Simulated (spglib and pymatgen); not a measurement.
**Cs2LiYI6: one structure**

Cs2LiYI6: cubic, a = 11.9803 Å, b = 11.9803 Å, c = 11.9803 Å, α = 90.00°, β = 90.00°, γ = 90.00°.

Compute d for (3 0 -2) and (-2 -1 3) and their interplanar angle.

d(3 0 -2) = 3.323 Å, d(-2 -1 3) = 3.202 Å, angle between normals 152.8°; both lie in the zone [-2 -5 -3].

Compute d for (103) and (-1 2 3) and their interplanar angle.

d(103) = 3.789 Å, d(-1 2 3) = 3.202 Å, angle between normals 47.5°; both lie in the zone [-3 -3 1].

Compute d for (110) and (032) and their interplanar angle.

d(110) = 8.471 Å, d(032) = 3.323 Å, angle between normals 54.0°; both lie in the zone [2 -2 3].

The structure is the DFT-relaxed one (GGA, GGA+U or r2SCAN) of Materials Project entry mp-1112663. (spglib and pymatgen; tolerance 0.01 Å.)
